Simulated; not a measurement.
# Relaxing random alloy of the hcp Co-W line, x = 0.1875 (64 atoms), part 4 of 4

Aim: bring random alloy of the hcp Co-W line, x = 0.1875 (64 atoms) to a nearby minimum of the energy and see what moves.

Kohn-Sham DFT, PBE, PAW (set soft_2), plane waves.

The cell: 52 Co and 12 W. The host structure and its lattice constant were typed by rule, without a check against the phase diagram. Spin–orbit coupling is left out.

So far. Step 3 (Cell and atoms relaxed): The relaxation changed the energy by -56.7 meV/atom, and atoms moved by 0.094 Å r.m.s., 0.2 Å at most. Step 6 (Functional r2SCAN (500 eV)): Forces differ from those of the single point at the relaxed geometry by 178 meV/Å r.m.s.; the pressure by -2.3 GPa. The magnetic state differs (moment 74.7 against 54.9 μB, single sites by up to 0.8 μB), so this needn't be the setting's effect alone.

## (7) Functional PBEsol

PBEsol restores the gradient expansion of exchange for slowly varying densities and usually gives shorter bonds in solids than PBE.

This step: Kohn-Sham DFT, PBEsol, PAW (set soft_2), plane waves.

The input, input.yaml:

```yaml
crystal:
  lattice:
    - [10.23636, -0.02383, -0.0105]
    - [-5.13881, 8.89257, -0.01433]
    - [-0.00865, -0.01863, 8.25599]
  atoms:
    [... the 64 atom lines of step 5 ...]
magnetization:
  spin_polarized: true
kpoints:
  mp_grid: { grid: [2, 2, 2] }
hamiltonian:
  xc: pbesol
scf:
  occupations: { method: fermi_dirac, width: 0.1 }
  lower_state_search: "off"
output:
  forces: true
  stress: true
  populations: true
  dos:
    method: { smearing: { sigma: 0.08 } }
    de: 0.05
    projected: { site_lists: { Co: [Co], W: [W] } }
  eigenvalues: true
```

Run with:

```console
$ dft run input.yaml --threads 10 --pin off --max-ram 102400MiB --backend cuda --events-out ev --progress --plain --runs-dir out
```

Numbers of over 12 decimals in the logs are rounded to 6 here.

What it wrote:

```text
[...]
GPU FFT provider: cuFFT
GPU libraries: cuBLAS 13.8.2, cuFFT 12.4.0, cuSOLVER 12.3.4
Crystal: 64 atoms, lattice volume = 750.507 Å³
Basis set: ecut = 420 eV, 14645 PW (Γ), exchange–correlation on 144×144×120 points (8 copies of the dense FFT grid, shifted against one another)
Bands: 685, of which v1, the nominal top of the filled ones, is band 526 counted from 1 (525 counted from 0)
Symmetry: 1 space group operations
[...]
k-points: 8
[...]
Starting moments: Σ|m| = 88.4 μB on 52 of 64 sites
[...]
GPU buffer pool allocated for 311040 grid points (all kernels)
[...]
SCF iter   1: F=—  HF=-388015.462716 eV  |F-HF|=—  |Δ(HF+E_count)|=         —  Δρ=2.51e-1 (↑9.10e-2 ↓2.51e-1)  dr2=2.53e3  dr2_m=6.74e1  M=42.899 μB ∫|m|=49.400 μB  β_m=0.30  ethr=3.10e-3  ⟨swp⟩=4.0  Hψ=31987  notcnv=0  defer=783
[...]
SCF iter   3: F=—  HF=-387940.203707 eV  |F-HF|=—  |Δ(HF+E_count)|=    3.11e1  Δρ=1.64e-1 (↑1.07e-1 ↓1.64e-1)  dr2=1.12e3  dr2_m=1.46e1  M=46.723 μB ∫|m|=54.299 μB  β_m=0.30  ethr=3.10e-3  ⟨swp⟩=3.0  Hψ=23015  notcnv=0  defer=1268
[...]
SCF iter  11: F=—  HF=-387909.879115 eV  |F-HF|=—  |Δ(HF+E_count)|=   1.03e-1  Δρ=1.35e-2 (↑1.35e-2 ↓1.05e-2)  dr2=4.42e-1  dr2_m=9.11e-1  M=54.080 μB ∫|m|=64.062 μB  β_m=0.30  ethr=3.36e-5  ⟨swp⟩=1.2  Hψ=12136  notcnv=0  defer=1234
[...]
SCF iter  13: F=—  HF=-387910.585490 eV  |F-HF|=—  |Δ(HF+E_count)|=   6.07e-1  Δρ=2.88e-2 (↑2.45e-2 ↓2.88e-2)  dr2=1.89e1  dr2_m=5.31e-1  M=53.948 μB ∫|m|=64.196 μB  β_m=0.06  ethr=3.36e-5  ⟨swp⟩=2.1  Hψ=19634  notcnv=0  defer=1234  recentre
[...]
SCF iter  47: F=—  HF=-387910.144462 eV  |F-HF|=—  |Δ(HF+E_count)|=   2.56e-9  Δρ=5.55e-6 (↑5.09e-6 ↓5.55e-6)  dr2=5.09e-7  dr2_m=5.19e-8  M=54.004 μB ∫|m|=64.249 μB  β_m=0.17  ethr=7.24e-11  ⟨swp⟩=1.1  Hψ=9724  notcnv=0  defer=1233
SCF iter  48: F=-387910.144462 eV  HF=-387910.144462 eV  |F-HF|=4.74e-8  |Δ(HF+E_count)|=   9.49e-9  Δρ=3.12e-6 (↑3.04e-6 ↓3.12e-6)  dr2=8.52e-8  dr2_m=4.34e-8  M=54.004 μB ∫|m|=64.249 μB  ethr=9.51e-12  ⟨swp⟩=9.5  Hψ=46426  notcnv=0
SCF 1 converged in 48 iterations: F = -387910.144462 eV  dr2 = 8.52e-8
[...]
SCF converged after 48 iterations
Magnetization: 54.0036 μB (553.0018 up, 498.9982 down)
Absolute magnetization: 64.2690 μB (∫|ρ↑−ρ↓|, with the PAW one-centre terms)
[...]
Per-site moments (μB) at R_I (Å): [(1.117333, 1.015724), (-0.157198, 1.012200), (-0.127550, 1.025411), (1.031725, 1.010280), (1.240204, 1.010280), [...]
Free energy (F): -387910.144462 eV
[...]
Internal energy: -387907.770113 eV  (E = F + TS)
E sigma→0 (E₀):  -387908.957287 eV
Entropy (-TS):   -2.374350 eV (-37.099 meV/atom)
Fermi energy:    19.527027 eV
[...]
Σ components = -387910.144462   (vs F -387910.144462, Δ=0.00e0)
--- Forces (eV/Å), atoms counted from 1 ---
  atom   1  Co     0.01475180    -0.01126299     0.01301118
  atom   2  W      0.03715272    -0.01422151    -0.04622154
  atom   3  W     -0.02517550    -0.00773357     0.04459770
  atom   4  Co     0.02495177     0.01678871    -0.01587963
[...]
atom  64  Co    -0.01311504    -0.01547373    -0.02299270
  max |Σ_I F_I| component: 4.60e-5 eV/Å
--- Stress (GPa, compression-positive) ---
       -9.907759       0.021767       0.013292
        0.021767      -9.896397       0.006680
        0.013292       0.006681     -10.130980
  P = ⅓ Tr σ = -9.9784 GPa (-99.784 kbar)
--- Band table (eV; the first three rows and the last of 16) ---
[...]
--- Löwdin populations: 64 sites ---
  site symbol       q [e]    m [muB]
     0     Co     16.7582     1.1125
     1      W     13.9983    -0.2727
     2      W     14.0116    -0.2172
[...]
63     Co     16.7706     1.1509
  spilling = 0.011752 (of n_electrons = 1052.000000)
```

Run time: 14 s. Hardware: 1 × NVIDIA H100 80GB HBM3 with 10 threads of AMD EPYC 7R13 (Zen 3), shared host; peak memory 2.6 GiB.

That memory is the host's; the program planned up to 29.3 GiB on the GPU.

Geometry and reference: those of the single point at the relaxed geometry.

Forces differ from those of the single point at the relaxed geometry by 20 meV/Å r.m.s.; the pressure by -10.0 GPa.

## (8) All settings compared

Each row is set against the single point at the relaxed geometry (Kohn-Sham DFT, PBE, PAW (set soft_2), plane waves; r.m.s. force component 0.00438 eV/Å). Times are for 1 × NVIDIA H100 80GB HBM3 with 10 threads of AMD EPYC 7R13 (Zen 3), shared host. The reference's time includes grids, which some other runs skip.

```
                         run  Δ force, r.m.s. (meV/Å)  Δ pressure (GPa)  cycles  time  host memory (GiB)  planned on the GPU (GiB)  moment (μB)
                   reference                        -                 -      53  16 s                2.6                        29         54.9
functional r2SCAN (500 eV) †                      178             -2.33      48  28 s                3.0                        31         74.7
           functional PBEsol                     19.9             -9.99      48  14 s                2.6                        29         54.0
```

† The run ended on another magnetic state or by a fallback minimiser, so its differences needn't be the setting's alone.

## (9) What came out

```
energy change in the relaxation : -56.73 meV/atom
r.m.s. displacement             : 0.094 Å
largest displacement            : 0.2 Å
free energy per atom            : -6112.0874 eV/atom
density                         : 11.66 g/cm³
pressure                        : 0.01188 GPa
r.m.s. force component          : 0.00438 eV/Å
wall time of the 5 DFT runs     : 1.8 min
```

In words: Relaxation lowers the energy by 56.7 meV/atom and moves atoms by 0.094 Å r.m.s.; the r.m.s. force component goes from 0.79 to 0.0044 eV/Å. Displacements are taken in the final cell, so they leave out its strain. By the final cutoffs no bond was broken or made. The cell shrank by 0.3 % in volume. First to last step the energy falls by 3.631 eV, across changes of basis; the largest move, 0.20 Å, is that of W6. The W-W bonds change most in mean length: from 2.557 Å (spread 0.037) to 2.705 Å (spread 0.054). Counting bonds as in the table, all Co atoms have 12 and all W atoms have 12 bonded neighbours. 430 levels are partly filled, by over 2 % (on the run's k-points), as in a metal. The cell holds a total moment of 54.9 μB; no search proves this magnetic order the lowest.

The change to functional PBEsol moves the forces by 20 meV/Å r.m.s. Left aside here: functional r2SCAN (500 eV) (178 meV/Å).

What to keep in mind: In the spin-polarised runs the search for a state of lower energy was switched off. The run was spin polarised, started with 52 parallel moments, ending at 54.9 μB in the cell; that starting order needn't be the real material's, and it bears on forces, charges and levels.

[Logs are printed without paths, hosts, clocks, repeated set-up lines and the standing remarks that a program may print on its own settings, such as how far it seeks lower states.]

[Hosts, paths, dates, database ids (printed as entryN), source tags and the programs' standing remarks are cut or masked in the printed files.]
